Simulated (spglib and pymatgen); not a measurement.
Space group Pm-3m (No. 221); a = 4.056 Å, b = 4.056 Å, c = 4.056 Å, α = 90.00°, β = 90.00°, γ = 90.00°

| atom | site | symmetry | x | y | z |
|---|---|---|---|---|---|
| Gd | 1a | m-3m | 0.0000 | 0.0000 | 0.0000 |
| Ir | 3c | 4/mm.m | 0.0000 | 0.5000 | 0.5000 |

The cell is strained by +2 % along [110]; perpendicular directions and fractional coordinates are kept.

Task: What space group results, and how do the sites split?

Result: Orthorhombic, point group mmm (order 8, from 48), Pearson symbol oS8. Geometry alone; nothing is said of energy. Sites in one of the equivalent settings:

Space group Cmmm (No. 65); a = 5.737 Å, b = 5.851 Å, c = 4.056 Å, α = 90.00°, β = 90.00°, γ = 90.00°

```tsv
atom	site	symmetry	x	y	z
Gd	2a	mmm	0.0000	0.0000	0.0000
Ir	4f	..2/m	0.2500	0.2500	0.5000
Ir	2b	mmm	0.0000	0.5000	0.0000
```

Coordinates from mp-510400 of the Materials Project (computed, not measured). Worked out with spglib and pymatgen to 0.01 Å.
